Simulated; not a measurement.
Planning a run of the program on CsPbBr3 (Pm-3m). The input:

```yaml
crystal:
  lattice:
    - [5.87, 0.0, 0.0]
    - [0.0, 5.87, 0.0]
    - [0.0, 0.0, 5.87]
  atoms:
    - { symbol: Cs, position: [0.0, 0.0, 0.0] }
    - { symbol: Pb, position: [0.5, 0.5, 0.5] }
    - { symbol: Br, position: [0.0, 0.5, 0.5] }
    - { symbol: Br, position: [0.5, 0.0, 0.5] }
    - { symbol: Br, position: [0.5, 0.5, 0.0] }
kpoints:
  mp_grid: { grid: [8, 8, 8] }
hamiltonian:
  xc: pbe
  pseudopotentials: { kind: paw, paw: { folder: soft_1 } }
scf:
  occupations: { method: fixed }
gw:
  n_empty_bands: 138
  ecut_chi: 110
  qp_bands: [v1, c1]
  qp_kpoints: []
  bse:
    transition_bands: [v2, c3]
    qp_source: scissors
    spin: singlet
    broadening: 0.05
    e_max: 5
    de: 0.05
    n_excitons: 8
    scissors: 1.123
```

```sh
dft run input.yaml --threads 2 --pin off --max-ram 73728MiB --backend cuda --events-out ev --progress --plain --runs-dir out --devices 1 --max-vram 13GiB
```

Question: How long will it take on 1 × NVIDIA H100 80GB HBM3 (shared by 6 runs) with 2 threads of AMD EPYC 7R13 (Zen 3), shared host, and how much memory?

It took 82 s; on shared hardware allow 41 s to 2.7 min. Peak host memory was 4.5 GiB. The sizes that set the cost: 3911 plane waves a state, 35 irreducible k points, 160 bands summed, 515 plane waves in the screening, 3168 rows in the electron-hole matrix and 8 SCF cycles.

The kernel grows as the square of the matrix size, and full diagonalisation as its cube.

[Paths, hosts, dates, memory and timing lines, banners, echoed tables and standing remarks are left out of the program output.]

[Logs are printed without paths, hosts, clocks, repeated set-up lines and the standing remarks that a program may print on its own settings, such as how far it seeks lower states.]

[Runs of the session that timed out or met a known fault of the program may be left out.]

[Cells called generated may have been cut or substituted from an entry of the Crystallography Open Database or the Materials Project.]

[Hosts, paths, dates, database ids (printed as entryN), source tags and the programs' standing remarks are cut or masked in the printed files.]
